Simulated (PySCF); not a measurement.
Gas-phase reaction: PH3 + 4 O ⇌ HPO2 + 2 OH

Energies from PySCF (xtb for GFN2), thermal terms from the rigid-rotor harmonic-oscillator model, ideal gas at 1 bar. † marks an energy on the PBE0/def2-TZVP geometry and frequencies; other levels use their own. CCSD(T) freezes the core. 6-31G* has spherical d functions here. Open shells (unrestricted): O (multiplicity 3), OH (multiplicity 2); the rest are closed-shell singlets. GFN2 has no spin-polarisation term. Spin-orbit splitting is ignored; it lowers the true energy and changes the entropy of O, OH. B3LYP is the form with VWN-RPA correlation. HPO2: computed as isolated molecules; such fragments, hydroxides, amides, oligomers or adducts are transient or little studied in the gas. CCSD(T) isn't extrapolated to the basis-set limit.

GFN2-xTB gives ΔH°(298 K) = -2533 kJ.

What do CCSD(T)/def2-TZVPP†, B3LYP/6-31G*, PBE/def2-TZVP† give?

CCSD(T)/def2-TZVPP†: -1310 kJ; B3LYP/6-31G*: -1253 kJ; PBE/def2-TZVP†: -1457 kJ. For scale, ΔH°(298 K) is -2533 kJ at this level, -1376 kJ at ωB97M-V/def2-TZVP†, and runs from -2533 to -580 kJ over the 20 levels computed († marks an energy on the PBE0/def2-TZVP geometry).
